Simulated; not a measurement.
Input and output of a self-consistent single point for AlAs (F-43m, 2 atoms in the cell) (unnamed code).

Method of the run: PBE0, default PAW files made with PBE (plane waves; the unnamed code).

```
CELL_PARAMETERS angstrom
      0.00000     2.83790     2.83790
      2.83790     0.00000     2.83790
      2.83790     2.83790     0.00000
ATOMIC_POSITIONS crystal
  Al 0.00000 0.00000 0.00000
  As 0.75000 0.75000 0.75000
```

Reference input (self-consistent single point, DFT, PBE0, plane waves, default PAW files made with PBE): basis.ecutwfc = 420 eV; kpoints.mp_grid.grid = 7 7 7; hamiltonian.xc = pbe0; hamiltonian.pseudopotentials = {kind: paw} (the program's default PAW files); scf.occupations.method = fixed. This run's input differs from it in these lines:

Input for the unnamed code:
```diff
@@ -9,3 +9,3 @@
 basis:
-  ecutwfc: 420.0 eV
+  ecutwfc: 250.0 eV
 kpoints:
```

Output, abridged:

```
   [... inner SCF lines left out ...]
SCF 1 stopped early in 4 iterations: F = -5393.843991 eV  dr2 = 4.74e-5
Functional: x = 0.75 pbe(κ = 0.804, μ = 0.2195149727645171) + 0.25 exact, c = pbe(β = 0.06672455060314922)
Exchange kernel: α = 0.2500, full range, Wigner–Seitz truncation, v(0) = 21716.4612 eV·Å³, q-mesh 7×7×7, nearest image of the exchange supercell L = 28.09 Å, …
SCF 2 stopped early in 6 iterations: F = -5395.676118 eV  dr2 = 3.82e-6
hybrid outer 1: dexx = +6.772e-3 eV, tail = 6.40e-5 eV
Exchange kernel: α = 0.2500, full range, Wigner–Seitz truncation, v(0) = 21716.4612 eV·Å³, q-mesh 7×7×7, nearest image of the exchange supercell L = 28.09 Å, …
SCF 3 converged in 4 iterations: F = -5395.676464 eV  dr2 = 4.46e-9
hybrid outer 2: dexx = +1.085e-6 eV, tail = 3.61e-8 eV, Δε = 5.30e-3 eV (about 2.26e-4 eV left of the loop's levels)
hybrid SCF converged: 2 outer / 10 inner (+4 warm-up), last move |dexx| = 1.08e-6 eV, tail = 3.61e-8 eV
Stability not checked (fock_operator)
Free energy (F): -5395.676464 eV
Frozen-core exchange: fock
Internal energy: -5395.676464 eV  (E = F + TS)
E sigma→0 (E₀):  -5395.676464 eV
Fermi energy:    5.494496 eV
--- Forces (eV/Å), atoms counted from 1 ---
  atom   1  Al    -0.00000000     0.00000000     0.00000000
  atom   2  As    -0.00000000     0.00000000     0.00000000
--- Stress (GPa, compression-positive) ---
        0.501395      -0.000000       0.000000
       -0.000000       0.501395       0.000000
       -0.000000       0.000000       0.501395
  P = ⅓ Tr σ = 0.5014 GPa (5.014 kbar)
  The stress holds the Pulay correction. Without it, at fixed plane waves, as pw.x and ABINIT print it: P = -18.4581 GPa
```

The run converged, with 14 iterations in all over 3 SCF loops. Against the reference run the free energy rises by 391 meV/atom, the pressure goes from 0.15 to 0.50 GPa and the gap on the mesh goes from 2.858 to 2.876 eV.

The starting cell comes from a database of computed structures (which also holds hypothetical and non-ambient phases and stackings), without a prior relaxation at this level. The unnamed code's pressure includes its estimate of the finite-basis (Pulay) stress. Without the estimate this run gives -18.46 GPa. The cutoff lies below the one recommended for these files.

Cost on one core of a shared machine: roughly 40 s.
